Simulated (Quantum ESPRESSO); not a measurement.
## An isovalent swap in AlP: field gradients

Host, cell and atoms relaxed with PBE and no dispersion term (field gradients by a PBE PAW density (pw.x of a modified build of Quantum ESPRESSO, JTH datasets) with the all-electron reconstruction of Petrilli and co-workers, 20 Ha, k-mesh 4×4×4 through Γ):

```json
[
 {"site": "Al (atoms 1, 3, 5, 7)", "site symmetry": "-43m", "Vzz (10²¹ V/m²)": "0", "η_Q": "–", "∣C_Q∣ (MHz)": "0 (²⁷Al)"},
 {"site": "P (atoms 2, 4, 6, 8)", "site symmetry": "-43m", "Vzz (10²¹ V/m²)": "0", "η_Q": "–", "∣C_Q∣ (MHz)": "–"}
]
```

Its cell: a = b = c = 5.5073 Å, α = β = γ = 90.00°.

Changed cell (atom 1 is the new one; 20 Ha, k-mesh 4×4×4 through Γ):

```xyz
8
Lattice="5.6219 0.0000 0.0000 0.0000 5.6219 0.0000 0.0000 0.0000 5.6219" Properties=species:S:1:pos:R:3 pbc="T T T"
Sc     0.0000     0.0000     0.0000
P      1.4630     1.4630     1.4630
Al     0.0000     2.8109     2.8109
P      1.4630     4.1588     4.1588
Al     2.8109     0.0000     2.8109
P      4.1588     1.4630     4.1588
Al     2.8109     2.8109     0.0000
P      4.1588     4.1588     1.4630
```
The cell was made here from a computed Materials Project entry: one of 4 Al replaced by Sc, cell and atoms relaxed (PBE without dispersion, pw.x of Quantum ESPRESSO, symmetry kept). The parent is AlP in F-43m. The swapped cell is a model, not a known phase. Stability against distortions was not tested. The run has no spin polarisation.

Quadrupole moments taken as inputs (sizes, barn, from the tables of PySCF and pymatgen): ²⁷Al 0.1466, ⁴⁵Sc 0.22.

Convention: |Vzz| is the largest principal value, η_Q = (Vxx − Vyy)/Vzz, |C_Q| = |eQVzz/h|. Cores are frozen. Against all-electron runs on small test molecules, this scheme's |Vzz| missed by −7 % on Al. P had no test against all-electron runs.

**Question.** What do the sites of the changed cell show?

**Answer.** 
```json
[
 {"site": "Sc (atom 1)", "distance to atom 1 (Å)": "–", "Vzz (10²¹ V/m²)": "0", "η_Q": "–", "∣C_Q∣ (MHz)": "0"},
 {"site": "P (atoms 2, 4, 6, 8)", "distance to atom 1 (Å)": "2.53", "Vzz (10²¹ V/m²)": "-4.92", "η_Q": "0.00", "∣C_Q∣ (MHz)": "–"},
 {"site": "Al (atoms 3, 5, 7)", "distance to atom 1 (Å)": "3.98", "Vzz (10²¹ V/m²)": "-0.77", "η_Q": "0.00", "∣C_Q∣ (MHz)": "2.73"}
]
```
The swap repeats in every cell, so this is an ordered compound and not a dilute impurity.
